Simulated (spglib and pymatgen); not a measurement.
Na₇AlH₂C₄(O₃F)₄ in P-1

```cif
data_C4H2AlF4Na7O12
_chemical_formula_sum 'Na7 Al1 H2 C4 O12 F4'
_space_group_name_H-M_alt 'P-1'
_space_group_IT_number 2
_space_group_name_Hall '-P 1'
_cell_length_a 6.54312
_cell_length_b 6.76235
_cell_length_c 8.91759
_cell_angle_alpha 80.391
_cell_angle_beta 82.660
_cell_angle_gamma 61.556
loop_
_space_group_symop_operation_xyz
  'x, y, z'
  '-x, -y, -z'
loop_
_atom_site_label
_atom_site_type_symbol
_atom_site_symmetry_multiplicity
_atom_site_Wyckoff_symbol
_atom_site_fract_x
_atom_site_fract_y
_atom_site_fract_z
_atom_site_occupancy
Na1 Na 1 a 0.00000 0.00000 0.00000 1
Na2 Na 1 c 0.00000 0.50000 0.00000 1
Na3 Na 1 d 0.50000 0.00000 0.00000 1
Na4 Na 2 i 0.33990 0.38510 0.64190 1
Na5 Na 2 i 0.65720 0.11950 0.35510 1
Al1 Al 1 e 0.50000 0.50000 0.00000 1
H1 H 2 i 0.00320 0.77220 0.50950 1
C1 C 2 i 0.17580 0.11110 0.29850 1
C2 C 2 i 0.18470 0.61300 0.28530 1
O1 O 2 i 0.64250 0.00710 0.62620 1
O2 O 2 i 0.03080 0.77130 0.62130 1
O3 O 2 i 0.16510 0.13130 0.15590 1
O4 O 2 i 0.02440 0.25650 0.66190 1
O5 O 2 i 0.21710 0.60760 0.13600 1
O6 O 2 i 0.35300 0.49470 0.37350 1
F1 F 2 i 0.64110 0.60630 0.10820 1
F2 F 2 i 0.63510 0.21390 0.10560 1
```

Q: Decompose the zone-centre vibrations into irreducible representations and say which are IR or Raman active.

A: Point group -1, 30 atoms in the primitive cell, 90 modes. Γ = 39Ag + 51Au. Acoustic: 3Au. IR active: 48Au. Raman active: 39Ag. Silent: none. (Labels as in phonopy's character tables, standard setting.)

Coordinates from mp-707443 of the Materials Project (computed, not measured). By spglib and pymatgen, symprec 0.01 Å.
